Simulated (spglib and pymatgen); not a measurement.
V₄NiS₈ structure problem

An unreduced description of a crystal follows.

```xyz
13
Lattice="-0.1029 3.3755 -5.8229 5.5882 -3.3755 0.0000 -5.4852 -6.7509 5.8229" Properties=species:S:1:pos:R:3 pbc="T T T"
Ni    -0.1918     0.9680    -2.9752
S      1.3217    -7.4761     3.8404
S     -1.4468    -2.4075    -1.0102
S      3.9856    -0.7252    -3.9679
S     -1.4996    -4.0898     1.8550
S      1.1660    -5.7829     0.8827
S      1.3520     0.9680    -4.8424
S      3.8525    -2.4075    -1.1080
S      1.2188    -0.7143    -1.9825
V     -2.9345    -3.8992    -0.0638
V      2.6537    -4.2912    -0.0638
V      2.5757    -2.4075    -3.1458
V     -2.8565    -5.7829     3.0183
```

Problem. Find the space group, the conventional cell and the occupied Wyckoff positions.

Solution. Monoclinic, point group 2/m, Pearson symbol mS26; the primitive cell holds 13 atoms. Sites, in one of the equivalent choices of origin:

Space group C2/m (No. 12); a = 11.1763 Å, b = 6.7509 Å, c = 7.9997 Å, α = γ = 90.00°, β = 133.29°

```
atom  site  symmetry       x       y       z
----  ----  --------  ------  ------  ------
V       4g         2  0.0000  0.2790  0.0000
V       4i         m  0.2668  0.0000  0.5293
Ni      2c       2/m  0.5000  0.5000  0.5000
S       4i         m  0.0192  0.0000  0.8207
S       4i         m  0.4467  0.0000  0.1625
S       8j         1  0.2901  0.2508  0.3295
```

Structure: Materials Project mp-696867, relaxed with DFT. By spglib and pymatgen, symprec 0.01 Å.
